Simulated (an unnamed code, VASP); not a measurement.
# HfCl2 (2H-HfCl2, 1 layer) in two plane-wave programs, part 2 of 2

One calculation is typed for both programs; each brings its own data sets. How far apart do they land? The structure shown is the start of the unnamed-code relaxation below; VASP solves that cell, so the two are compared at the walk's first step.

VASP 6.6.1 and the unnamed code.

So far: Starting point; the unnamed code: relaxation, PBE.

### Step 3. VASP: single point, PBE, start cell

Level of this step: PBE; plane waves and PAW (Cl, Hf_pv) (VASP).

The same cell, functional, mesh and smearing now go to VASP, with its own data sets.

Lines of VASP's logs that name or quote its potential files are left out.

File INCAR:

```
SYSTEM = HfCl2
PREC = Accurate
ENCUT = 400
EDIFF = 1E-06
NELM = 120
ISMEAR = -1
SIGMA = 0.05
LREAL = .FALSE.
ALGO = Normal
GGA = PE
NBANDS = 18
LASPH = .TRUE.
LORBIT = 11
LWAVE = .FALSE.
LCHARG = .FALSE.
ISIF = 2
LDIPOL = .TRUE.
IDIPOL = 3
DIPOL = 0.5 0.5 0.5
LVHAR = .TRUE.
GGA_COMPAT = .FALSE.
EFERMI = MIDGAP
NELMDL = -8
```

File POSCAR:

```
HfCl2
1.0
    3.5607000000      0.0000000000      0.0000000000
   -1.7803500000      3.0836570000      0.0000000000
    0.0000000000      0.0000000000     25.5084530000
Cl Hf
2 1
Direct
    0.3333332793      0.6666665586      0.4312296006
    0.3333332793      0.6666665586      0.5687703994
    0.0000000000      0.0000000000      0.5000000196
```

File KPOINTS:

```
Automatic mesh
0
Gamma
12 12 1
0 0 0
```

Potentials, in the order of the species: Cl and Hf_pv (PBE family, release 64).

Command:

```sh
$ mpirun -np 1 vasp_std
```

Numbers of over 12 decimals in the logs are rounded to 6 here.

The log of the run:

```text
[banner, memory and clock lines left out]
running    1 mpi-ranks, on    1 nodes
 distrk:  each k-point on    1 cores,    1 groups
 distr:  one band on    1 cores,    1 groups

 POSCAR found type information on POSCAR ClHf
 POSCAR found :  2 types and       3 ions
 LDA part: xc-table for (Slater+PW92), standard interpolation
 POSCAR, INCAR and KPOINTS ok, starting setup
 FFT: planning ... GRIDC
 FFT: planning ... GRID_SOFT
 FFT: planning ... GRID
 WAVECAR not read
 entering main loop
       N       E                     dE             d eps       ncg     rms          rms(c)
DAV:   1     0.137886994834E+03    0.13789E+03   -0.92354E+03   836   0.797E+02
DAV:   2     0.673613298138E+00   -0.13721E+03   -0.13493E+03   936   0.177E+02
DAV:   3    -0.182215327698E+02   -0.18895E+02   -0.18813E+02   892   0.666E+01
DAV:   4    -0.185927732043E+02   -0.37124E+00   -0.36982E+00  1000   0.111E+01
DAV:   5    -0.185988848561E+02   -0.61117E-02   -0.61030E-02   942   0.145E+00
DAV:   6    -0.185990733738E+02   -0.18852E-03   -0.18849E-03   926   0.259E-01
DAV:   7    -0.185990809452E+02   -0.75714E-05   -0.75713E-05   964   0.495E-02
DAV:   8    -0.185990812553E+02   -0.31019E-06   -0.31030E-06   926   0.101E-02    0.331E+01
DAV:   9    -0.179206817857E+02    0.67840E+00   -0.16164E+00   750   0.623E+00    0.221E+01
DAV:  10    -0.178770874954E+02    0.43594E-01   -0.10723E+00   860   0.547E+00    0.257E+00
DAV:  11    -0.178342921692E+02    0.42795E-01   -0.21094E-01   728   0.244E+00    0.917E-01
DAV:  12    -0.178336699502E+02    0.62222E-03   -0.82168E-03   932   0.607E-01    0.326E-01
DAV:  13    -0.178332137833E+02    0.45617E-03   -0.15342E-03   924   0.198E-01    0.262E-01
DAV:  14    -0.178329739296E+02    0.23985E-03   -0.32151E-04   898   0.940E-02    0.413E-02
DAV:  15    -0.178329584792E+02    0.15450E-04   -0.61526E-05   948   0.373E-02    0.169E-02
DAV:  16    -0.178330378912E+02   -0.79412E-04   -0.83068E-05   866   0.383E-02    0.300E-02
DAV:  17    -0.178331327161E+02   -0.94825E-04   -0.37584E-05   870   0.243E-02    0.139E-02
DAV:  18    -0.178332073886E+02   -0.74672E-04   -0.83181E-06   860   0.102E-02    0.678E-03
DAV:  19    -0.178332878282E+02   -0.80440E-04   -0.21467E-06   772   0.405E-03    0.701E-03
DAV:  20    -0.178333118326E+02   -0.24004E-04   -0.11960E-06   768   0.248E-03    0.125E-03
DAV:  21    -0.178333423704E+02   -0.30538E-04   -0.14945E-06   738   0.260E-03    0.184E-03
DAV:  22    -0.178333468482E+02   -0.44778E-05   -0.88790E-08   650   0.737E-04    0.609E-04
DAV:  23    -0.178333530099E+02   -0.61616E-05   -0.44124E-07   676   0.119E-03    0.518E-04
DAV:  24    -0.178333534703E+02   -0.46046E-06   -0.25187E-08   572   0.343E-04
   1 F= -.17833353E+02 E0= -.17833352E+02  d E =-.227845E-05
```

Parts of OUTCAR (step 3):

```text
ion  position               nearest neighbor table
   1  0.333  0.667  0.431-   3 2.70   3 2.70   3 2.70
   2  0.333  0.667  0.569-   3 2.70   3 2.70   3 2.70
   3  0.000  0.000  0.500-   2 2.70   2 2.70   2 2.70   1 2.70   1 2.70   1 2.70

  LATTYP: Found a hexagonal cell.
 ALAT       =     3.5607000000
 C/A-ratio  =     7.1638871570

 Subroutine GETGRP returns: Found 12 space group operations
 (whereof 12 operations were pure point group operations)

The static configuration has the point symmetry D_3h.

 Found     19 irreducible k-points:

   k-points           NKPTS =     19   k-points in BZ     NKDIM =     19   number of bands    NBANDS=     18

   dimension x,y,z NGX =    24 NGY =   24 NGZ =  168
   dimension x,y,z NGXF=    48 NGYF=   48 NGZF=  336

   ENCUT  =  400.0 eV  29.40 Ry    5.42 a.u.   5.81  5.81 41.60*2*pi/ulx,y,z

   NELECT =      24.0000    total number of electrons

 k-points in reciprocal lattice and weights: Automatic mesh
   0.00000000  0.00000000  0.00000000       0.007
   0.08333333  0.00000000  0.00000000       0.042
   0.16666667  0.00000000  0.00000000       0.042
   0.25000000  0.00000000  0.00000000       0.042
   0.33333333  0.00000000  0.00000000       0.042
   0.41666667  0.00000000  0.00000000       0.042
   0.50000000  0.00000000  0.00000000       0.021
   0.08333333  0.08333333  0.00000000       0.042
   0.16666667  0.08333333  0.00000000       0.083
[...]
0.33333333  0.25000000  0.00000000       0.083
   0.33333333  0.33333333  0.00000000       0.014

 dipolmoment           0.000000      0.000000     -0.000004 electrons x Angstroem

 average (electrostatic) potential at core
       1 -99.5277       2 -99.5278       3 -45.7152

 E-fermi :  -1.3172

 k-point     1 :       0.0000    0.0000    0.0000
  band No.  band energies     occupation
    ...
      8      -6.5138      2.00000
      9      -6.5138      2.00000
     10      -6.3000      2.00000
     11      -6.3000      2.00000
     12      -2.2484      2.00000
     13      -0.7571      0.00003
     14      -0.6054      0.00000
     15      -0.6054      0.00000
     16       0.1526      0.00000
     17       0.1526      0.00000
    ...

 k-point     2 :       0.0833    0.0000    0.0000
  band No.  band energies     occupation
    ...
      8      -6.7459      2.00000
      9      -6.5165      2.00000
     10      -6.4222      2.00000
     11      -6.3619      2.00000
     12      -2.2593      2.00000
     13      -0.6859      0.00001
     14      -0.5225      0.00000
     15      -0.4332      0.00000
     16       0.0802      0.00000
     17       0.2374      0.00000
    ...

 k-point     3 :       0.1667    0.0000    0.0000
  band No.  band energies     occupation
    ...
      8      -7.1312      2.00000
      9      -6.6729      2.00000
     10      -6.5270      2.00000
     11      -6.5222      2.00000
     12      -2.3432      2.00000
     13      -0.6867      0.00001
     14      -0.2668      0.00000
     15       0.0343      0.00000
     16       0.2559      0.00000
     17       0.4516      0.00000
    ...

  Total       -4.7834522     -4.7834533     -2.7729995      0.0000000      0.0000000      0.0000000
  in kB      -27.3631727    -27.3631788    -15.8626156      0.0000000      0.0000000      0.0000000
  external PRESSURE =     -23.5296557 kB  Pullay stress =       0.0000000 kB

  energy-cutoff  :      400.00
  volume of cell :      280.08
      direct lattice vectors                 reciprocal lattice vectors
     3.560700000  0.000000000  0.000000000     0.280843654  0.162145141  0.000000000
    -1.780350000  3.083657000  0.000000000     0.000000000  0.324290283  0.000000000
     0.000000000  0.000000000 25.508453000     0.000000000  0.000000000  0.039202691

 POSITION                                       TOTAL-FORCE (eV/Angst)
 -----------------------------------------------------------------------------------
      0.00000      2.05577     11.00000         0.000000     -0.000000      0.779518
      0.00000      2.05577     14.50845        -0.000000     -0.000000     -0.779518
      0.00000      0.00000     12.75423         0.000000      0.000000      0.000000
 -----------------------------------------------------------------------------------
    total drift:                                0.000000      0.000640     -0.000426

  FREE ENERGIE OF THE ION-ELECTRON SYSTEM (eV)
  ---------------------------------------------------
  free  energy   TOTEN  =       -17.8333534703 eV

  energy  without entropy=      -17.8333511919  energy(sigma->0) =      -17.83335233

 vacuum level on the upper side and lower side of the slab         2.161         2.161

 total charge
# of ion       s       p       d       tot
------------------------------------------
    1        1.598   3.496   0.000   5.095
    2        1.598   3.496   0.000   5.095
    3        0.217   6.270   1.496   7.983
--------------------------------------------------
tot          3.414  13.262   1.496  18.173

[... 3 further parts left out ...]
```

Harder data sets than Hf_pv exist (the GW ones), and pressures, volumes and forces can shift noticeably with them.

### Step 4. Differences

Known differences besides the potentials themselves: the data sets hold 40 valence electrons in the unnamed code (on its default PAW (the set named soft_2) files) and 24 in VASP; the cutoff is 420 eV in the unnamed code and 400 eV in VASP. Total energies have different zeros and are not compared.

Forces (eV/Å; atoms numbered as in POSCAR):

```csv
atom,"unnamed code x, y, z","VASP x, y, z"
Cl1,"0.000, 0.000, 0.721","0.000, 0.000, 0.780"
Cl2,"0.000, 0.000, -0.721","0.000, 0.000, -0.780"
Hf3,"0.000, 0.000, 0.000","0.000, 0.000, 0.000"
```

The forces differ by 28 meV/Å r.m.s., which is 7.5 % of the r.m.s. force of 0.367 eV/Å (both taken over all components). Where the cell holds vacuum, a pressure given here is an average over it and none of the material.

### Step 5. Results

```json
{
  "r.m.s. force difference (single point, PBE, start cell)": "7.5 % of the r.m.s. force"
}
```

**Reading.** The r.m.s. force difference is 7.5 % of the r.m.s. force (single point, PBE, start cell), beyond the 3 % picked in this series as the mark of a large difference. The data sets hold unlike numbers of valence electrons (40 in the unnamed code and 24 in VASP), so part of the differences may come from the potentials. What causes the difference of the single point, PBE, start cell pair stays open here. How closely two codes agree says nothing of how well the functional describes the real material.

[Lines on the potential files, build, host, timing and source positions are cut from VASP's logs without a mark.]

[Logs are printed without paths, hosts, clocks, repeated set-up lines and the standing remarks that a program may print on its own settings, such as how far it seeks lower states.]

[Hosts, paths, dates, database ids (printed as entryN), source tags and the programs' standing remarks are cut or masked in the printed files.]

[VASP runs that did not converge can be left out without a line of their own.]
